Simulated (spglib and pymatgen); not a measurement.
Simulated powder pattern, Cu Kα, λ = 1.54184 Å (kinematic, ideal powder, no thermal factors, no anomalous dispersion; the 14 strongest lines at most, above 1 %, up to 2θ = 90°):

| 2θ (°) | I/Imax (%) |
|---|---|
| 28.85 | 41 |
| 33.89 | 30 |
| 39.33 | 35 |
| 40.30 | 100 |
| 43.11 | 27 |
| 45.09 | 9.9 |
| 55.93 | 14 |
| 57.58 | 12 |
| 59.77 | 20 |
| 60.64 | 5.4 |
| 64.99 | 23 |
| 71.31 | 17 |
| 77.13 | 14 |
| 87.11 | 19 |

### Question
Pick the candidate that matches the pattern.
A) SmZn5, P6/mmm (No. 191), a = b = 5.2903 Å, c = 4.1966 Å, α = β = 90.00°, γ = 120.00°
B) SmZn2, Imma (No. 74), a = 4.5258 Å, b = 7.2995 Å, c = 7.4619 Å, α = β = γ = 90.00°
C) Sm3Zn11, Immm (No. 71), a = 4.4424 Å, b = 8.9815 Å, c = 13.0709 Å, α = β = γ = 90.00°
D) ZnSe, F-43m (No. 216), a = b = c = 5.6649 Å, α = β = γ = 90.00°

### Answer
A, SmZn5, P6/mmm (No. 191), a = b = 5.2903 Å, c = 4.1966 Å, α = β = 90.00°, γ = 120.00°

Other candidates: SmZn2, DFT-relaxed, Materials Project mp-962; Sm3Zn11, DFT-relaxed, Materials Project mp-1103573; ZnSe, DFT-relaxed, Materials Project mp-1190.

The structure is the DFT-relaxed one (GGA, GGA+U or r2SCAN) of Materials Project entry mp-567406. Analysis: spglib and pymatgen, 0.01 Å.
